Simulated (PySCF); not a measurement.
Gas-phase reaction: (H2SiO)3 + 4 SiH3Cl = 2 SiH2Cl2 + 4 SiH3 + SiO(OH)2

Energies from PySCF, thermal terms from the rigid-rotor harmonic-oscillator model, ideal gas at 1 bar. † marks an energy on the PBE0/def2-TZVP geometry and frequencies; other levels use their own. CCSD(T) freezes the core. 6-31G* has spherical d functions here. Open shells (unrestricted): SiH3 (multiplicity 2); the rest are closed-shell singlets. B3LYP is the form with VWN-RPA correlation. (H2SiO)3, SiO(OH)2: computed as isolated molecules; such fragments, hydroxides, amides, oligomers or adducts are transient or little studied in the gas. CCSD(T) isn't extrapolated to the basis-set limit. The harmonic model lacks anharmonicity and excited electronic states, which grow with temperature; levels with a mode under 35 cm⁻¹ are left out. Internal rotation in SiO(OH)2 is treated as a harmonic vibration of one conformer, which makes the entropy rough. Soft modes under 120 cm⁻¹ make the harmonic entropy rough for (H2SiO)3.

ΔH° and ΔS° at 298 K: B3LYP/def2-TZVP† 1043 kJ, 379 J/K; BLYP/def2-TZVP† 985 kJ, 379 J/K; CCSD(T)/def2-SVP† 1028 kJ, 379 J/K; HF/6-31G* 1003 kJ, 381 J/K.

Q: With the heat capacities included, give log10 K (1 bar) at 500, 600, 1600, 1800, 2000 K from B3LYP/def2-TZVP†, BLYP/def2-TZVP†, CCSD(T)/def2-SVP†, HF/6-31G*.

A: 
```csv
T (K),B3LYP/def2-TZVP†,BLYP/def2-TZVP†,CCSD(T)/def2-SVP†,HF/6-31G*
500,-89.0,-83.0,-87.5,-84.7
600,-70.8,-65.8,-69.5,-67.2
1600,-14.3,-12.5,-13.9,-12.8
1800,-10.6,-9.0,-10.2,-9.2
2000,-7.7,-6.2,-7.3,-6.4
```
